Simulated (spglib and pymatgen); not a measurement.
```
HfSnRh
1.0
    7.27381     0.00000     0.00000
   -3.63690     6.29930     0.00000
    0.00000     0.00000     3.59734
Hf Sn Rh
3 3 3
Direct
  0.39623   0.39623   0.50000
  0.00000   0.60377   0.50000
  0.60377   0.00000   0.50000
  0.73091   0.73091   0.00000
  0.00000   0.26909   0.00000
  0.26909   0.00000   0.00000
  0.66667   0.33333   0.00000
  0.33333   0.66667   0.00000
  0.00000   0.00000   0.50000
```

Problem. Compute the reciprocal basis b1, b2, b3 (a_i·b_j = 2π δ_ij).

Solution. rows in 1/Å:
```
0.8638  0.4987  0.0000
0.0000  0.9974  0.0000
0.0000  0.0000  1.7466
```

Zone volume 1.505 Å⁻³.

Problem. How many irreducible k-points remain of a Γ-centred 6×6×10 mesh, with time reversal?

Solution. 42 of 360.

Structure: Materials Project mp-1080518, relaxed with DFT. (spglib and pymatgen; tolerance 0.01 Å.)
